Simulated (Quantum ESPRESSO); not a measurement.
Parameter sweep on Pt (Fm-3m, 1 atom in the cell)

```xyz
1
Lattice="0.0000 1.9420 1.9420 1.9420 0.0000 1.9420 1.9420 1.9420 0.0000" Properties=species:S:1:pos:R:3 pbc="T T T"
Pt     0.0000     0.0000     0.0000
```

Base run A: PBEsol, GBRV 1.5 ultrasoft (PBESOL) pseudopotentials in Quantum ESPRESSO, self-consistent single point.

Its settings: ecutwfc = 40 Ry; ecutrho = 320 Ry; occupations = smearing; smearing = methfessel-paxton; degauss = 0.0073499 Ry; potentials = {Pt: pt_pbesol_v1.4.uspp.F.UPF}; K_POINTS = automatic 19 19 19 1 1 1; conv_thr = 1e-10 Ry.

The starting cell comes from a database of computed structures (which also holds hypothetical and non-ambient phases and stackings), without a prior relaxation at this level. Its lattice was rescaled by a random factor within 2.5 % of one. Spin polarisation is off. In the base run, with a pressure of about 6 GPa the cell is away from its equilibrium volume at this level.

ΔF is the free energy per atom less that of run A. 

```tsv
run	K_POINTS	ΔF (meV/atom)	pressure (GPa)	k-points	rough core time (s)
A	automatic 19 19 19 1 1 1	0.00	6.26	670	60
B	automatic 12 12 12 0 0 0	-0.73	6.50	72	9
C	automatic 12 12 12 1 1 1	-0.81	6.24	182	20
D	automatic 14 14 14 0 0 0	-7.9	6.14	104	10
E	automatic 14 14 14 1 1 1	0.75	6.28	280	30
F	automatic 16 16 16 0 0 0	1.62	6.21	145	20
G	automatic 16 16 16 1 1 1	0.13	6.27	408	40
H	automatic 19 19 19 0 0 0	-0.44	6.22	220	20
I	automatic 19 19 19 0 0 1	0.00	6.26	670	60
```

Run D against A: The free energy goes down by 7.9 meV/atom and the pressure goes from 6.26 to 6.14 GPa.

Run B against A: The free energy is nearly the same (within 1 meV/atom) and the pressure goes from 6.26 to 6.50 GPa.

Run F against A: The free energy goes up by 1.6 meV/atom and the pressure moves little (6.26 to 6.21 GPa).
